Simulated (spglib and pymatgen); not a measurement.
```yaml
crystal:
  lattice:
    - [8.65815, 0.00000, 0.00000]
    - [0.00000, 5.11309, 0.00000]
    - [-2.60296, 0.00000, 8.08375]
  atoms:
    - { symbol: Li, position: [0.01410, 0.67625, 0.88960] }
    - { symbol: Li, position: [0.01410, 0.32375, 0.38960] }
    - { symbol: Li, position: [0.50440, 0.18245, 0.75410] }
    - { symbol: Li, position: [0.50440, 0.81755, 0.25410] }
    - { symbol: Co, position: [0.75220, 0.17965, 0.51560] }
    - { symbol: Co, position: [0.25840, 0.31965, 0.14900] }
    - { symbol: Co, position: [0.75220, 0.82035, 0.01560] }
    - { symbol: Co, position: [0.25840, 0.68035, 0.64900] }
    - { symbol: P, position: [0.13490, 0.18705, 0.76540] }
    - { symbol: P, position: [0.13490, 0.81295, 0.26540] }
    - { symbol: P, position: [0.63100, 0.68875, 0.64200] }
    - { symbol: P, position: [0.63100, 0.31125, 0.14200] }
    - { symbol: O, position: [0.10860, 0.31775, 0.92040] }
    - { symbol: O, position: [0.10860, 0.68225, 0.42040] }
    - { symbol: O, position: [0.65430, 0.17565, 0.98700] }
    - { symbol: O, position: [0.65430, 0.82435, 0.48700] }
    - { symbol: O, position: [0.16070, 0.88785, 0.79410] }
    - { symbol: O, position: [0.16070, 0.11215, 0.29410] }
    - { symbol: O, position: [0.28560, 0.30975, 0.72920] }
    - { symbol: O, position: [0.28560, 0.69025, 0.22920] }
    - { symbol: O, position: [0.78100, 0.74795, 0.79390] }
    - { symbol: O, position: [0.78100, 0.25205, 0.29390] }
    - { symbol: O, position: [0.48100, 0.80505, 0.68230] }
    - { symbol: O, position: [0.48100, 0.19495, 0.18230] }
    - { symbol: O, position: [0.60850, 0.38955, 0.61060] }
    - { symbol: O, position: [0.60850, 0.61045, 0.11060] }
    - { symbol: O, position: [0.98650, 0.24765, 0.61300] }
    - { symbol: O, position: [0.98650, 0.75235, 0.11300] }
```

Question: Determine the space group and list the independent atoms.

Answer: Monoclinic, point group m, Pearson symbol mP28; the primitive cell holds 28 atoms. Sites, in one of the equivalent choices of origin:

Space group Pc (No. 7); a = 8.6582 Å, b = 5.1131 Å, c = 8.4925 Å, α = 90.00°, β = 107.85°, γ = 90.00°

```json
[
 {"atom": "Li", "site": "2a", "symmetry": "1", "x": "0.0141", "y": "0.3237", "z": "0.3896"},
 {"atom": "Li", "site": "2a", "symmetry": "1", "x": "0.5044", "y": "0.1825", "z": "0.7541"},
 {"atom": "Co", "site": "2a", "symmetry": "1", "x": "0.7522", "y": "0.1797", "z": "0.5156"},
 {"atom": "Co", "site": "2a", "symmetry": "1", "x": "0.2584", "y": "0.3197", "z": "0.1490"},
 {"atom": "P", "site": "2a", "symmetry": "1", "x": "0.1349", "y": "0.1871", "z": "0.7654"},
 {"atom": "P", "site": "2a", "symmetry": "1", "x": "0.6310", "y": "0.3112", "z": "0.1420"},
 {"atom": "O", "site": "2a", "symmetry": "1", "x": "0.1086", "y": "0.6822", "z": "0.4204"},
 {"atom": "O", "site": "2a", "symmetry": "1", "x": "0.6543", "y": "0.1757", "z": "0.9870"},
 {"atom": "O", "site": "2a", "symmetry": "1", "x": "0.1607", "y": "0.1121", "z": "0.2941"},
 {"atom": "O", "site": "2a", "symmetry": "1", "x": "0.2856", "y": "0.6902", "z": "0.2292"},
 {"atom": "O", "site": "2a", "symmetry": "1", "x": "0.7810", "y": "0.2520", "z": "0.2939"},
 {"atom": "O", "site": "2a", "symmetry": "1", "x": "0.4810", "y": "0.1949", "z": "0.1823"},
 {"atom": "O", "site": "2a", "symmetry": "1", "x": "0.6085", "y": "0.6104", "z": "0.1106"},
 {"atom": "O", "site": "2a", "symmetry": "1", "x": "0.9865", "y": "0.2477", "z": "0.6130"}
]
```

The structure is the DFT-relaxed one (GGA, GGA+U or r2SCAN) of Materials Project entry mp-758022. Analysis: spglib and pymatgen, 0.01 Å.
